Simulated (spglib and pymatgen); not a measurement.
An unreduced description of a crystal follows.

```
DySnAu
1.0
    2.36080     4.08903     7.41090
    4.72160     0.00000    -7.41090
   -7.08240     4.08903     7.41090
Au Dy Sn
4 4 4
Direct
  0.64724   0.55977   0.92645
  0.14724   0.55977   0.42645
  0.06391   0.72644   0.17645
  0.56391   0.72644   0.67645
  0.10558   0.64310   0.80145
  0.85558   0.14310   0.05145
  0.35558   0.14310   0.55145
  0.60558   0.64310   0.30145
  0.89724   0.05977   0.67645
  0.81391   0.22644   0.42645
  0.31391   0.22644   0.92645
  0.39724   0.05977   0.17645
```

Question: Find the space group, the conventional cell and the occupied Wyckoff positions.

Answer: Hexagonal, point group 6/mmm, Pearson symbol hP6; the primitive cell holds 6 atoms. Sites, in one of the equivalent choices of origin:

Space group P6₃/mmc (No. 194); a = b = 4.722 Å, c = 7.411 Å, α = β = 90.00°, γ = 120.00°

| atom | site | symmetry | x | y | z |
|---|---|---|---|---|---|
| Dy | 2a | -3m. | 0.0000 | 0.0000 | 0.0000 |
| Sn | 2c | -6m2 | 0.3333 | 0.6667 | 0.2500 |
| Au | 2d | -6m2 | 0.6667 | 0.3333 | 0.2500 |

The structure is the DFT-relaxed one (GGA, GGA+U or r2SCAN) of Materials Project entry mp-1072501. By spglib and pymatgen, symprec 0.01 Å.
